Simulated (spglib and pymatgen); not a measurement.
PmNd3: cubic, a = 5.1995 Å, b = 5.1995 Å, c = 5.1995 Å, α = 90.00°, β = 90.00°, γ = 90.00°.

Problem. Give the spacings of the planes (122) and (1 -1 0) and the angle between them.

Solution. d(122) = 1.733 Å, d(1 -1 0) = 3.677 Å, angle between normals 103.6°; both lie in the zone [2 2 -3].

Problem. Compute d for (010) and (3 0 -2) and their interplanar angle.

Solution. d(010) = 5.200 Å, d(3 0 -2) = 1.442 Å, angle between normals 90.0°; both lie in the zone [-2 0 -3].

Problem. Give the spacings of the planes (323) and (1 0 -1) and the angle between them.

Solution. d(323) = 1.109 Å, d(1 0 -1) = 3.677 Å, angle between normals 90.0°; both lie in the zone [-1 3 -1].

Structure: Materials Project mp-1186243, relaxed with DFT. Worked out with spglib and pymatgen to 0.01 Å.
